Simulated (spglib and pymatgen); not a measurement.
Space group P-1 (No. 2); a = 7.117 Å, b = 7.174 Å, c = 7.292 Å, α = 91.93°, β = 116.13°, γ = 116.91°

```json
[
 {"atom": "Ga", "site": "2i", "symmetry": "1", "x": "0.0690", "y": "0.1519", "z": "0.2202"},
 {"atom": "Cl", "site": "2i", "symmetry": "1", "x": "0.3451", "y": "0.1716", "z": "0.5174"},
 {"atom": "Cl", "site": "2i", "symmetry": "1", "x": "0.2110", "y": "0.2147", "z": "0.9808"},
 {"atom": "Cl", "site": "2i", "symmetry": "1", "x": "0.8815", "y": "0.3190", "z": "0.1966"}
]
```

### Question
Generate every atomic position in the conventional cell.

### Answer
8 atoms, in fractional coordinates:

```json
[
 {"atom": "Ga", "x": "0.0690", "y": "0.1519", "z": "0.2202"},
 {"atom": "Ga", "x": "0.9310", "y": "0.8481", "z": "0.7798"},
 {"atom": "Cl", "x": "0.3451", "y": "0.1716", "z": "0.5174"},
 {"atom": "Cl", "x": "0.6549", "y": "0.8284", "z": "0.4826"},
 {"atom": "Cl", "x": "0.2110", "y": "0.2147", "z": "0.9808"},
 {"atom": "Cl", "x": "0.7890", "y": "0.7853", "z": "0.0192"},
 {"atom": "Cl", "x": "0.1185", "y": "0.6810", "z": "0.8034"},
 {"atom": "Cl", "x": "0.8815", "y": "0.3190", "z": "0.1966"}
]
```

Coordinates from mp-571266 of the Materials Project (computed, not measured). Analysis: spglib and pymatgen, 0.01 Å.
